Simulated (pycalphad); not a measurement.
All values are pycalphad results on the COST 507 light-alloy database (1999) (1 atm), not direct measurements. The database dates from 1999; later assessments differ in places, in temperatures and in the compounds included. Kinetics are ignored, which matters at the lower temperatures.

Q: How does the equilibrium phase assembly of Y-0.4726Cu (wt.%) change on cooling from 1677 °C to 252 °C?

A: 
```json
[
 {"T (°C)": "1510.7", "phases above": "liquid", "phases below": "bcc + liquid"},
 {"T (°C)": "1478.8", "phases above": "bcc + liquid", "phases below": "hcp + liquid"},
 {"T (°C)": "796.8", "phases above": "hcp + liquid", "phases below": "CUY + hcp"}
]
```
Changes were sought between steps of 75 K, so a narrower field can be missed.

Database names, with the compositions (at.%) that they take in these runs: CUY: Y 50 Cu 50.
